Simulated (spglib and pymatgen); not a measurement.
## Rb structure problem

A powder of Rb is hexagonal.

Simulated powder pattern, Ag Kα, λ = 0.560885 Å (kinematic, ideal powder, no thermal factors, no anomalous dispersion; the 18 strongest lines at most, above 1 %, up to 2θ = 30°):

```
2θ (°)  I/Imax (%)
------  ----------
7.30            22
7.62            27
8.23           100
10.56           18
12.66           23
13.58           28
14.79           30
15.12           21
18.61           12
19.77           20
19.88           13
20.49          8.8
22.57           13
23.33          8.0
24.16          7.2
26.81          7.8
27.36          8.5
28.98          6.1
```

### Question
Index the lines and give the lattice centring and cell parameters.

### Answer
Centring P, a = b = 5.0882 Å, c = 8.4421 Å, α = β = 90.00°, γ = 120.00°. Lines: 7.30° (1 0 -1 0), 7.62° (0002), 8.23° (1 0 -1 1), 10.56° (1 0 -1 2), 12.66° (1 1 -2 0), 13.58° (1 0 -1 3), 14.79° (1 1 -2 2), 15.12° (2 0 -2 1), 18.61° (2 0 -2 3), 19.77° (2 1 -3 1), 19.88° (1 1 -2 4), 20.49° (1 0 -1 5), 22.57° (2 1 -3 3), 23.33° (3 0 -3 2), 24.16° (2 0 -2 5)+(1 0 -1 6), 26.81° (3 1 -4 1), 27.36° (2 1 -3 5)+(2 0 -2 6), 28.98° (3 1 -4 3). The structure behind the pattern has space group P6₃/mmc (No. 194); the lines alone need not fix it.

Coordinates from mp-975129 of the Materials Project (computed, not measured). Worked out with spglib and pymatgen to 0.01 Å.
